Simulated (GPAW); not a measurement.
# 1T-SnTe2 monolayer in an electric field, part 2 of 2

How does 1T-SnTe2 monolayer screen a perpendicular field?

GPAW 26.7.0; GPAW, PAW setups; layer in a repeated cell with vacuum, relaxation of atoms and in-plane cell (the session's first sound run).

So far, dipole along the normal (e·Å): step 2 (relaxing the atoms) -3.2e-5; step 3 (the slab's potential) -7.5e-4; step 4 (In a field) -0.0998; step 5 (field on) -0.0499.

### 7. Field on

Level of this step: GPAW, PAW setups; slab in vacuum (GPAW).

run.py reads:

```python
import json
import numpy as np
from ase import Atoms
from gpaw import GPAW, PW
from gpaw.external import ConstantElectricField

slab = Atoms(
    ['Te', 'Sn', 'Te'],
    positions=[
        [2.05937, 1.18898, 8.00000],
        [-0.00000, 0.00000, 9.78509],
        [0.00000, 2.37795, 11.57018]],
    cell=[[4.11874, 0.0, 0.0], [-2.05937, 3.56693, 0.0], [0.0, 0.0, 19.5702]],
    pbc=[True, True, False])

slab.calc = GPAW(mode=PW(400), xc='PBE', kpts={'size': (9, 9, 1), 'gamma': True},
                 occupations={'name': 'fermi-dirac', 'width': 0.05}, nbands='200%',
                 convergence={'density': 1e-05}, maxiter=200,
                 poissonsolver={'dipolelayer': 'xy'},
                 external=ConstantElectricField(0.05, [0, 0, 1]),
                 symmetry={'tolerance': 1e-3}, txt='slab.txt')
result = {}
energy = slab.get_potential_energy()
fermi = slab.calc.get_fermi_level()
v = slab.calc.get_electrostatic_potential().mean((0, 1)) - fermi
n = slab.calc.get_pseudo_density().mean((0, 1))
L = slab.cell[2, 2]
z = np.arange(len(v)) * L / len(v)
low, high = slab.positions[:, 2].min(), slab.positions[:, 2].max()
below, above = np.interp([low - 5.8, high + 5.8], z, v)
slopes = [np.interp(x, z, np.gradient(v, z)) for x in (low - 5.8, high + 5.8)]
eps = np.array([[slab.calc.get_eigenvalues(k, s) for k in range(len(slab.calc.get_ibz_k_points()))]
                for s in range(slab.calc.get_number_of_spins())]) - fermi
top, bottom = eps[eps < 0].max(), eps[eps > 0].min()
dipole = slab.get_dipole_moment()[2]
print(f'energy {energy:.4f} eV, Fermi level {fermi:.4f} eV, dipole {dipole:.5f} e A')
print(f'potential 5.8 A off the faces, from the Fermi level: lower {below:.4f} eV, upper {above:.4f} eV')
print(f'slope of the potential there: lower {slopes[0]:.5f}, upper {slopes[1]:.5f} eV/A')
print(f'nearest levels on the mesh: {top:.4f} and {bottom:.4f} eV')
print('magnetic moment', round(slab.get_magnetic_moment(), 3))
result.update(energy=energy, fermi=fermi, dipole=dipole, below=below, above=above, slopes=slopes, edges=[top, bottom],
              z=z.tolist(), v=v.tolist(), n=n.tolist(), positions=slab.positions.tolist(),
              forces=slab.get_forces(apply_constraint=False).tolist(), moments=slab.get_magnetic_moments().tolist())
json.dump(result, open('result.json', 'w'))
```

Launch:

```sh
$ OMP_NUM_THREADS=1 OPENBLAS_NUM_THREADS=1 python run.py
```

The log of the run:

```text
energy -10.5548 eV, Fermi level -1.6016 eV, dipole 0.02495 e A
potential 5.8 A off the faces, from the Fermi level: lower 5.2865 eV, upper 4.9793 eV
slope of the potential there: lower -0.00002, upper -0.00007 eV/A
nearest levels on the mesh: -0.0268 and 0.0313 eV
magnetic moment 0.0
```

Elapsed: 68 s, on 1 thread of Arm Neoverse V2, shared host; peak memory 0.32 GiB.

### 8. Field on

run.py: that of step 7 with these lines changed.

```diff
@@ -19,3 +19,3 @@
                  poissonsolver={'dipolelayer': 'xy'},
-                 external=ConstantElectricField(0.05, [0, 0, 1]),
+                 external=ConstantElectricField(0.1, [0, 0, 1]),
                  symmetry={'tolerance': 1e-3}, txt='slab.txt')
```

The log of the run:

```text
energy -10.5567 eV, Fermi level -1.6020 eV, dipole 0.04989 e A
potential 5.8 A off the faces, from the Fermi level: lower 5.4408 eV, upper 4.8263 eV
slope of the potential there: lower -0.00007, upper -0.00011 eV/A
nearest levels on the mesh: -0.0268 and 0.0313 eV
magnetic moment 0.0
```

The job ended after 63 s (1 thread; peak memory 0.32 GiB).

The electrostatic potential energy of an electron (without an applied field's), less the Fermi level, planar mean by z:

| z (Å) | electrostatic potential energy of an electron (without an applied field's), less the Fermi level, planar mean (eV) |
| --- | --- |
| 0 | 5.13 |
| 1 | 5.44 |
| 2 | 5.44 |
| 3 | 5.44 |
| 4 | 5.44 |
| 5 | 5.43 |
| 6 | 5.24 |
| 7 | 2.39 |
| 8 | -13.7 |
| 9 | -2.90 |
| 10 | -10.6 |
| 11 | -5.50 |
| 12 | -7.03 |
| 13 | 3.92 |
| 14 | 4.77 |
| 15 | 4.82 |
| 16 | 4.83 |
| 17 | 4.83 |
| 18 | 4.83 |
| 19 | 4.83 |

The dipole is now 0.0499 e Å, against -7.5e-4 in the run without a field.

### 9. In a field

run.py: that of step 8 with these lines changed.

```diff
@@ -19,3 +19,3 @@
                  poissonsolver={'dipolelayer': 'xy'},
-                 external=ConstantElectricField(0.1, [0, 0, 1]),
+                 external=ConstantElectricField(0.2, [0, 0, 1]),
                  symmetry={'tolerance': 1e-3}, txt='slab.txt')
```

The log of the run:

```text
energy -10.5642 eV, Fermi level -1.6037 eV, dipole 0.09979 e A
potential 5.8 A off the faces, from the Fermi level: lower 5.7507 eV, upper 4.5216 eV
slope of the potential there: lower -0.00017, upper -0.00020 eV/A
nearest levels on the mesh: -0.0268 and 0.0313 eV
magnetic moment 0.0
```

Wall time 63 s (1 thread); peak memory 0.32 GiB.

The dipole is now 0.0998 e Å, against -7.5e-4 in the run without a field.

### 10. In a field

run.py: that of step 9 with these lines changed.

```diff
@@ -19,3 +19,3 @@
                  poissonsolver={'dipolelayer': 'xy'},
-                 external=ConstantElectricField(0.2, [0, 0, 1]),
+                 external=ConstantElectricField(0.3, [0, 0, 1]),
                  symmetry={'tolerance': 1e-3}, txt='slab.txt')
```

The log of the run:

```text
energy -10.5767 eV, Fermi level -1.6064 eV, dipole 0.14973 e A
potential 5.8 A off the faces, from the Fermi level: lower 6.0626 eV, upper 4.2184 eV
slope of the potential there: lower -0.00026, upper -0.00029 eV/A
nearest levels on the mesh: -0.0267 and 0.0313 eV
magnetic moment 0.0
```

It took 63 s on 1 thread; peak memory 0.32 GiB.

Table of electrostatic potential energy of an electron (without an applied field's), less the Fermi level, planar mean by z:

| z (Å) | electrostatic potential energy of an electron (without an applied field's), less the Fermi level, planar mean (eV) |
| --- | --- |
| 0 | 5.14 |
| 1 | 6.06 |
| 2 | 6.06 |
| 3 | 6.06 |
| 4 | 6.06 |
| 5 | 6.05 |
| 6 | 5.84 |
| 7 | 2.91 |
| 8 | -13.3 |
| 9 | -2.75 |
| 10 | -10.6 |
| 11 | -5.74 |
| 12 | -7.46 |
| 13 | 3.35 |
| 14 | 4.17 |
| 15 | 4.22 |
| 16 | 4.22 |
| 17 | 4.22 |
| 18 | 4.22 |
| 19 | 4.22 |

The dipole is now 0.150 e Å, against -7.5e-4 in the run without a field.

### 11. The series

The members are put on one axis.

This step: induced dipole against applied field (GPAW 26.7.0).

The dipole along the normal by field:

| field (V/Å) | dipole along the normal (e·Å) |
| --- | --- |
| -0.200 | -0.0998 |
| -0.100 | -0.0499 |
| -0.050 | -0.0249 |
| 0.000 | -7.5e-4 |
| 0.050 | 0.0249 |
| 0.100 | 0.0499 |
| 0.200 | 0.0998 |
| 0.300 | 0.150 |

### 12. A changed run

One more run, with changed settings.

This step: GPAW, PAW setups; slab in vacuum (GPAW 26.7.0).

run.py: that of step 10 with these lines changed.

```diff
@@ -4,3 +4,2 @@
 from gpaw import GPAW, PW
-from gpaw.external import ConstantElectricField
 
@@ -15,7 +14,6 @@
 
-slab.calc = GPAW(mode=PW(400), xc='PBE', kpts={'size': (9, 9, 1), 'gamma': True},
+slab.calc = GPAW(mode=PW(60), xc='PBE', kpts={'size': (9, 9, 1), 'gamma': True},
                  occupations={'name': 'fermi-dirac', 'width': 0.05}, nbands='200%',
-                 convergence={'density': 1e-05}, maxiter=200,
+                 convergence={'density': 1e-05}, maxiter=75,
                  poissonsolver={'dipolelayer': 'xy'},
-                 external=ConstantElectricField(0.3, [0, 0, 1]),
                  symmetry={'tolerance': 1e-3}, txt='slab.txt')
```

The log of the run:

```text
energy 529.6683 eV, Fermi level -2.9022 eV, dipole -0.00087 e A
potential 5.8 A off the faces, from the Fermi level: lower 8.3368 eV, upper 8.3408 eV
slope of the potential there: lower -0.27874, upper 0.27873 eV/A
nearest levels on the mesh: -0.0275 and 0.0202 eV
magnetic moment 0.0
```

Wall time 6.5 s (1 thread); peak memory 0.12 GiB.

The run finished. A setting was moved off its sound value on purpose, so it serves as a test and not as the result.

The fault put into the input: a cutoff far too low (ecut = 60).

### 13. Outcome

* work function, both faces: 5.13 eV
* dipole along the normal: -7.5e-4 e Å, near the numerical noise
* induced dipole per field: 0.499 e Å per V/Å
* out-of-plane polarisability per area, α/(ε0 A): 6.15 Å

In words: The field induces 0.499 e Å per V/Å, a polarisable thickness α/(ε0 A) of 6.15 Å beside 3.57 Å between the outermost nuclei. A perfect conductor would give the distance between its two image planes; a dielectric of thickness t gives t(1 - 1/ε). The induced dipole is linear in the field over this range. The starting lattice was a guess from atomic radii; the relaxation moved it by 9 %. The small printed dipole stands for a step of 9.3 meV from the lower to the upper face, and the probes find 2.9 meV; values this small are near the numerical noise of both. The layer's cell and atoms come from the relaxation; spin-orbit coupling and temperature are left out.

[Logs are printed without paths, hosts, clocks, repeated set-up lines and the standing remarks that a program may print on its own settings, such as how far it seeks lower states.]

[Hosts, paths, dates, database ids (printed as entryN), source tags and the programs' standing remarks are cut or masked in the printed files.]
